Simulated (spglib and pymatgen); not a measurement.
# Ce10Ga5Br4 structure problem

Space group I4/mcm (No. 140); a = b = 7.9421 Å, c = 31.7613 Å, α = β = γ = 90.00°

```csv
atom,site,symmetry,x,y,z
Ce,16l,..m,0.3290,0.1710,0.2046
Ce,16l,..m,0.3317,0.1683,0.0737
Ce,8f,4..,0.0000,0.0000,0.1551
Ga,16l,..m,0.1244,0.3756,0.1370
Ga,4a,422,0.0000,0.0000,0.2500
Br,8f,4..,0.0000,0.0000,0.0577
Br,8h,m.2m,0.1436,0.3564,0.0000
```

Q: Compute the powder pattern for neutron radiation (λ = 1.5401 Å).

A: Simulated powder pattern, neutron, λ = 1.5401 Å (kinematic, ideal powder, no thermal factors, coherent scattering alone; the 30 strongest lines at most, above 1 %, up to 2θ = 90°):

```tsv
2θ (°)	I/Imax (%)	hkl
31.83	14	(220)+(208)
31.96	100	(217)
32.35	11	(1 1 10)+(222)
35.71	63	(310)
36.17	22	(2 0 10)+(226)
39.68	13	(0 0 14)
41.03	7.6	(321)
42.95	9.3	(1 1 14)+(2 2 10)
45.74	9.1	(327)
46.02	11	(3 1 10)+(2 0 14)
51.39	17	(420)+(408)
51.48	15	(417)
54.44	25	(3 1 14)+(4 0 10)
57.04	12	(3 3 10)
59.26	6.8	(510)
59.27	6.6	(3 1 16)
60.59	7.2	(3 2 15)
62.05	12	(4 0 14)+(516)
64.46	13	(3 3 14)+(3 1 18)
66.53	13	(440)
66.60	29	(527)
66.82	17	(5 1 10)+(4 2 14)
67.20	16	(2 1 21)
71.15	14	(600)+(448)
73.41	10	(538)
73.50	7.4	(2 1 23)
73.70	11	(4 4 10)+(3 3 18)
80.12	7.5	(547)
80.33	6.9	(4 4 14)
82.51	19	(6 2 10)+(4 0 22)
```

The structure is the DFT-relaxed one (GGA, GGA+U or r2SCAN) of Materials Project entry mp-571439. Worked out with spglib and pymatgen to 0.01 Å.
